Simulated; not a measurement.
**VSi$_{2}$ in I4/mmm**

```cif
data_Si4V2
_chemical_formula_sum 'V2 Si4'
_space_group_name_H-M_alt 'I4/mmm'
_space_group_IT_number 139
_space_group_name_Hall '-I 4 2'
_cell_length_a 3.14052
_cell_length_b 3.14052
_cell_length_c 7.80870
_cell_angle_alpha 90.000
_cell_angle_beta 90.000
_cell_angle_gamma 90.000
loop_
_atom_site_label
_atom_site_type_symbol
_atom_site_symmetry_multiplicity
_atom_site_Wyckoff_symbol
_atom_site_fract_x
_atom_site_fract_y
_atom_site_fract_z
_atom_site_occupancy
V1 V 2 a 0.00000 0.00000 0.00000 1
Si1 Si 4 e 0.00000 0.00000 0.33537 1
```

### Question
Describe the stacking of atomic layers parallel to (101) and the surface mesh of an ideal cut.

### Answer
Surface mesh 3.141 Å × 4.492 Å, angle 110.5°, area 13.22 Å². The stacking repeats (up to a lateral shift) every 2.914 Å. Layers (atoms within 0.1 Å grouped), per mesh:

```json
[
 {"layer": "1", "height (Å)": "0.00", "atoms": "Si", "gap to next (Å)": "0.96"},
 {"layer": "2", "height (Å)": "0.96", "atoms": "Si", "gap to next (Å)": "0.98"},
 {"layer": "3", "height (Å)": "1.94", "atoms": "V", "gap to next (Å)": "0.98"}
]
```

The structure was relaxed: PBE, not spin-polarised, no dispersion term. The cell is a decorated prototype, which may or may not be a known phase. Worked out with spglib and pymatgen to 0.01 Å.
